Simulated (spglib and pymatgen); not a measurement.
# HfAu3: one structure

```cif
data_Au6Hf2
_chemical_formula_sum 'Hf2 Au6'
_space_group_name_H-M_alt 'Pmmn :1'
_space_group_IT_number 59
_space_group_name_Hall 'P 2 2ab -1ab'
_cell_length_a 4.83518
_cell_length_b 6.02946
_cell_length_c 4.91212
_cell_angle_alpha 90.000
_cell_angle_beta 90.000
_cell_angle_gamma 90.000
loop_
_space_group_symop_operation_xyz
  'x, y, z'
  '-x, -y, z'
  'x+1/2, -y+1/2, -z'
  '-x+1/2, y+1/2, -z'
  '-x+1/2, -y+1/2, -z'
  'x+1/2, y+1/2, -z'
  '-x, y, z'
  'x, -y, z'
loop_
_atom_site_label
_atom_site_type_symbol
_atom_site_symmetry_multiplicity
_atom_site_Wyckoff_symbol
_atom_site_fract_x
_atom_site_fract_y
_atom_site_fract_z
_atom_site_occupancy
Hf1 Hf 2 a 0.00000 0.00000 0.34028 1
Au1 Au 4 e 0.50000 0.24811 0.16317 1
Au2 Au 2 b 0.00000 0.50000 0.34594 1
```

Question: List the strongest reflections for Ag Kα radiation (λ = 0.560885 Å).

Answer: Simulated powder pattern, Ag Kα, λ = 0.560885 Å (kinematic, ideal powder, no thermal factors, no anomalous dispersion; the 30 strongest lines at most, above 1 %, up to 2θ = 30°):

```tsv
2θ (°)	d (Å)	I/Imax (%)	hkl
12.53	2.569	28	(021)
13.11	2.456	7.8	(002)
13.32	2.418	41	(200)
14.20	2.269	100	(121)
14.72	2.190	52	(102)
18.33	1.761	20	(221)
18.74	1.723	6.1	(202)
21.44	1.507	11	(040)
22.48	1.439	20	(023)
23.71	1.365	24	(321)
24.02	1.347	13	(302)
25.22	1.285	2.6	(042)
25.33	1.279	14	(240)
26.11	1.242	21	(142)
26.22	1.236	25	(223)
26.40	1.228	2.5	(004)+(133)
26.83	1.209	5.9	(400)
27.26	1.190	6.6	(104)
28.62	1.134	3.5	(242)
29.68	1.095	3.4	(204)
29.71	1.094	4.9	(421)
29.97	1.085	1.5	(402)
```

The structure is the DFT-relaxed one (GGA, GGA+U or r2SCAN) of Materials Project entry mp-1079296. Worked out with spglib and pymatgen to 0.01 Å.
